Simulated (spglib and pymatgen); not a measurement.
```cif
data_Cs6I18Sb4
_chemical_formula_sum 'Cs6 Sb4 I18'
_space_group_name_H-M_alt 'P63/mmc'
_space_group_IT_number 194
_space_group_name_Hall '-P 6c 2c'
_cell_length_a 8.47916
_cell_length_b 8.47916
_cell_length_c 21.34383
_cell_angle_alpha 90.000
_cell_angle_beta 90.000
_cell_angle_gamma 120.000
loop_
_atom_site_label
_atom_site_type_symbol
_atom_site_symmetry_multiplicity
_atom_site_Wyckoff_symbol
_atom_site_fract_x
_atom_site_fract_y
_atom_site_fract_z
_atom_site_occupancy
Cs1 Cs 4 f 0.66667 0.33333 0.07665 1
Cs2 Cs 2 b 0.00000 0.00000 0.25000 1
Sb1 Sb 4 f 0.33333 0.66667 0.15661 1
I1 I 12 k 0.16701 0.33402 0.08298 1
I2 I 6 h 0.50362 0.00725 0.25000 1
```

Task: With the formal charges Cs +1, Sb +3, I -1, give the electrostatic site potentials and the Ewald energy per formula unit.

Result: Ewald energy -96.21 eV per Cs3Sb2I9 (-9283 kJ/mol). Potentials: Cs (4f) -7.19 V, Cs (2b) -5.64 V, Sb (4f) -17.19 V, I (12k) 6.55 V, I (6h) 10.00 V (zero of potential: the cell average). This is the point-charge term alone, without repulsion, polarisation or covalency.

Structure: Materials Project mp-23029, relaxed with DFT. (spglib and pymatgen; tolerance 0.01 Å.)
